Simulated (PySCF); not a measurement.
Gas-phase reaction: Si(OH)₄ + C₆H₆ + 2 (CH₃)₃SiOH ⇌ 3 vinylsilane + 6 HCHO (formaldehyde)

Energies from PySCF, thermal terms from the rigid-rotor harmonic-oscillator model, ideal gas at 1 bar. † marks an energy on the PBE0/def2-TZVP geometry and frequencies; other levels use their own. MP2 freezes the core. 6-31G* has spherical d functions here. All species are closed-shell singlets. MP2 isn't extrapolated to the basis-set limit; its ΔH°(298 K) is 1694.0 kJ in def2-SVP and 1928.9 kJ in def2-TZVPP. The harmonic model lacks anharmonicity and excited electronic states, which grow with temperature; levels with a mode under 35 cm⁻¹ are left out. Internal rotation in Si(OH)₄, (CH₃)₃SiOH, vinylsilane is treated as a harmonic vibration of one conformer, which makes the entropy rough.

```json
[
 {"level": "BLYP/def2-TZVP†", "ΔE electronic, kJ": "1641", "ΔH°(298 K), kJ": "1536", "ΔS°(298 K), J/K": "830", "ΔG°(1800 K), kJ": "151"},
 {"level": "HF/6-31G*", "ΔE electronic, kJ": "1615", "ΔH°(298 K), kJ": "1520", "ΔS°(298 K), J/K": "838", "ΔG°(1800 K), kJ": "120"},
 {"level": "HF/def2-TZVP†", "ΔE electronic, kJ": "1735", "ΔH°(298 K), kJ": "1630", "ΔS°(298 K), J/K": "830", "ΔG°(1800 K), kJ": "245"},
 {"level": "M06-2X/def2-TZVP†", "ΔE electronic, kJ": "1994", "ΔH°(298 K), kJ": "1888", "ΔS°(298 K), J/K": "830", "ΔG°(1800 K), kJ": "503"},
 {"level": "MP2/def2-TZVPP†", "ΔE electronic, kJ": "2034", "ΔH°(298 K), kJ": "1929", "ΔS°(298 K), J/K": "830", "ΔG°(1800 K), kJ": "544"},
 {"level": "PBE/def2-SVP", "ΔE electronic, kJ": "1727", "ΔH°(298 K), kJ": "1620", "ΔS°(298 K), J/K": "827", "ΔG°(1800 K), kJ": "241"},
 {"level": "r2SCAN/def2-TZVP†", "ΔE electronic, kJ": "1975", "ΔH°(298 K), kJ": "1870", "ΔS°(298 K), J/K": "830", "ΔG°(1800 K), kJ": "485"},
 {"level": "ωB97X-V/def2-TZVP†", "ΔE electronic, kJ": "1913", "ΔH°(298 K), kJ": "1807", "ΔS°(298 K), J/K": "830", "ΔG°(1800 K), kJ": "422"}
]
```
ΔH° is lowest at HF/6-31G* and highest at MP2/def2-TZVPP†. No reference value is set beside these.
